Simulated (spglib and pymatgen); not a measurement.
Simulated powder pattern, Fe Kα, λ = 1.93735 Å (kinematic, ideal powder, no thermal factors, no anomalous dispersion; the 14 strongest lines at most, above 1 %, up to 2θ = 90°):

```
2θ (°)  I/Imax (%)
------  ----------
26.18          100
36.39           45
38.30           48
43.72          5.2
46.98          7.3
49.39          8.7
53.86           20
62.16           18
68.00           15
69.25          8.6
73.04           16
77.26          5.0
82.00          9.7
87.90          7.0
```

**Question.** Pick the candidate that matches the pattern.
A) KSc(MoO4)2, P-3m1 (No. 164), a = b = 5.8850 Å, c = 7.4049 Å, α = β = 90.00°, γ = 120.00°
B) RbSc(MoO4)2, P-3m1 (No. 164), a = b = 5.9060 Å, c = 7.8040 Å, α = β = 90.00°, γ = 120.00°
C) RbFe(MoO4)2, P-3m1 (No. 164), a = b = 5.7884 Å, c = 7.8773 Å, α = β = 90.00°, γ = 120.00°
D) ScTl(MoO4)2, P-3m1 (No. 164), a = b = 5.8003 Å, c = 7.3354 Å, α = β = 90.00°, γ = 120.00°

**Answer.** B, RbSc(MoO4)2, P-3m1 (No. 164), a = b = 5.9060 Å, c = 7.8040 Å, α = β = 90.00°, γ = 120.00°

Other candidates: RbFe(MoO4)2, DFT-relaxed, Materials Project mp-18868; ScTl(MoO4)2, DFT-relaxed, Materials Project mp-19450; KSc(MoO4)2, DFT-relaxed, Materials Project mp-18837.

Structure: Materials Project mp-1209180, relaxed with DFT. (spglib and pymatgen; tolerance 0.01 Å.)
